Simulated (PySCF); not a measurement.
Gas-phase reaction: 4 H3SiPH2 + N = 4 PH2 + NH2 + 2 Si2H5

Energies from PySCF, thermal terms from the rigid-rotor harmonic-oscillator model, ideal gas at 1 bar. † marks an energy on the PBE0/def2-TZVP geometry and frequencies; other levels use their own. CCSD(T) freezes the core. Open shells (unrestricted): N (multiplicity 4), PH2 (multiplicity 2), NH2 (multiplicity 2), Si2H5 (multiplicity 2); the rest are closed-shell singlets. PH2, Si2H5: computed as isolated molecules; such fragments, hydroxides, amides, oligomers or adducts are transient or little studied in the gas. CCSD(T) isn't extrapolated to the basis-set limit.

ωB97M-V/def2-TZVP† gives ΔH°(298 K) = 595 kJ.

### Question
What do PBE0/def2-SVP†, CCSD(T)/def2-TZVPP†, PBE/def2-SVP give?

### Answer
PBE0/def2-SVP†: 523 kJ; CCSD(T)/def2-TZVPP†: 565 kJ; PBE/def2-SVP: 509 kJ. For scale, ΔH°(298 K) is 595 kJ at this level, 585 kJ at ωB97X-V/def2-TZVP†, and runs from 429 to 626 kJ over the 20 levels computed.
